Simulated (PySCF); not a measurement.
Gas-phase reaction: H3SiNH2 + 2 SiH + 2 H = trisilylamine

Method: PySCF energies plus ideal-gas RRHO corrections (1 bar). † marks an energy on the PBE0/def2-TZVP geometry and frequencies; other levels use their own. MP2 freezes the core. 6-31G* has spherical d functions here. Open shells (unrestricted): SiH (multiplicity 2), H (multiplicity 2); the rest are closed-shell singlets. Spin-orbit splitting is ignored; it lowers the true energy and changes the entropy of SiH. B3LYP is the form with VWN-RPA correlation. H3SiNH2: computed as isolated molecules; such fragments, hydroxides, amides, oligomers or adducts are transient or little studied in the gas. MP2 isn't extrapolated to the basis-set limit.

| level | ΔH°(298 K), kJ |
|---|---|
| B3LYP/6-31G* | -1150 |
| BLYP/def2-TZVP† | ___ |
| HF/def2-TZVP† | ___ |
| M06-2X/def2-TZVP† | -1213 |
| MP2/def2-TZVPP† | -1216 |
| PBE/def2-SVP | -1152 |
| ωB97M-V/def2-TZVP† | ___ |

Question: Some entries are withheld; supply them.

Answer: 
- BLYP/def2-TZVP†, ΔH°(298 K), kJ: -1123
- HF/def2-TZVP†, ΔH°(298 K), kJ: -1001
- ωB97M-V/def2-TZVP†, ΔH°(298 K), kJ: -1213
